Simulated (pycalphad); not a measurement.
# Effect of Zn content in Al-Zn

Source of the numbers: pycalphad with the COST 507 light-alloy database (1999); pressure 1 atm. These are 1990s assessments: newer ones move some temperatures and phases. Amounts are mole fractions of atoms.

Question: One of these alloys has its liquidus at 754 K, its solidus at 668 K, and holds fcc 1.00 at 650 K. Which?
(A) Al-7.9Zn (at.%)
(B) Al-47.4Zn (at.%)
(C) Al-23.7Zn (at.%)
(D) Al-31.6Zn (at.%)
(E) Al-63.2Zn (at.%)

Answer: E, Al-63.2Zn (at.%). The others: Al-7.9Zn (at.%), liquidus 904, solidus 866; Al-23.7Zn (at.%), liquidus 854, solidus 763; Al-31.6Zn (at.%), liquidus 833, solidus 735; Al-47.4Zn (at.%), liquidus 794, solidus 705
